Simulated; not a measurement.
W (bcc), cell W54, started from the crystal [in the run: it stayed crystalline; mean temperature 295 K (target 300 K); density 18.81 g/cm³, volume +3 % from the start crystal's; one k-point, which a denser mesh shifts by -0.2 GPa in pressure and 0.09 eV/Å in forces]. 

Task: Sketch as numbers the mass-weighted velocity spectrum (vibrational or phonon density of states, unit area over THz) that PBE gives.

Result: 
| f (THz) | total |
|---|---|
| 0.2 | 0.000 |
| 0.7 | 0.000 |
| 1.2 | 0.000 |
| 1.7 | 0.000 |
| 2.3 | 0.005 |
| 2.8 | 0.11 |
| 3.3 | 0.16 |
| 3.8 | 0.22 |
| 4.3 | 0.37 |
| 4.8 | 0.33 |
| 5.3 | 0.18 |
| 5.8 | 0.39 |
| 6.3 | 0.18 |
| 6.9 | 0.004 |
Each row is the mean over a bin 0.5 THz wide; the run resolves 0.5 THz. So small a cell holds few wavevectors, so the spectrum is spikier than the bulk's.
